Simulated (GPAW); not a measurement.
GPAW 25.7.0, DFT, PBE, plane waves, PAW datasets of gpaw-data 1.0.1: Si4P4Os (from the phase in space group 1, mp-1206699) (Si4P4Os), 9 atoms. Basis and mesh were picked for this test and aren't claimed converged.

```yaml
cell: 4.96, 5.63, 6.19 Å; 85.6, 68.3, 70.9°
task: scf
mode.name: pw
mode.ecut: 350 eV
xc: PBE
k mesh: 4×4×4
kpts.gamma: true
occupations.name: fermi-dirac
occupations.width: 0.02 eV
convergence.density (electrons an electron): 1e-05
maxiter: 150
parallel.kpt: 2
parallel.band: 1
parallel.domain: 1
parallel.sl_auto: false
parallel.augment_grids: true
mixer.backend: pulay (default)
mixer.method: separate (default)
mixer.beta: 0.05 (default)
mixer.nmaxold: 5 (default)
mixer.weight: 50 (default)
convergence.eigenstates (eV² an electron): 4e-08 (default)
convergence.energy (eV an electron): 0.0005 (default)
k-points after symmetry: 36
bands: 34
electrons: 50
plane_waves: 2276
coarse_grid: 24*25*27
symmetry_operations: 1
```

One run each.

All on 2 ranks. Base settings, kept where nothing else is said: eigensolver.name = dav (default), eigensolver.niter = 2 (default) (eigensolver.blocksize not set). The settings tried:
- eigensolver.niter = 3
- eigensolver.name = rmm-diis, eigensolver.blocksize = 1, eigensolver.niter = 3 (default)
- the base settings
- eigensolver.name = rmm-diis, eigensolver.blocksize = 32, eigensolver.niter = 3 (default)
- eigensolver.name = rmm-diis, eigensolver.niter = 1
- eigensolver.name = rmm-diis, eigensolver.niter = 3 (default)
- eigensolver.name = cg
- eigensolver.niter = 1

Problem. Which settings need the fewest SCF iterations, which the most, and do any fail to converge?

Solution. Fewest SCF iterations: eigensolver.niter = 3 (25). Most among those that reach the base run's result: eigensolver.name = rmm-diis, eigensolver.blocksize = 32, eigensolver.niter = 3 (default) (51); eigensolver.name = rmm-diis, eigensolver.niter = 3 (default) (45). No convergence: eigensolver.name = rmm-diis, eigensolver.niter = 1 (not converged within maxiter = 150).

```tsv
setting	SCF iterations	end
eigensolver.niter = 3	25	converged
the base settings	29	converged
eigensolver.name = cg	29	converged
eigensolver.niter = 1	31	converged
eigensolver.name = rmm-diis, eigensolver.blocksize = 1, eigensolver.niter = 3 (default)	43	converged
eigensolver.name = rmm-diis, eigensolver.niter = 3 (default)	45	converged
eigensolver.name = rmm-diis, eigensolver.blocksize = 32, eigensolver.niter = 3 (default)	51	converged
eigensolver.name = rmm-diis, eigensolver.niter = 1	150	not converged
```

An iteration's cost differs between solvers, so these counts don't give the time.
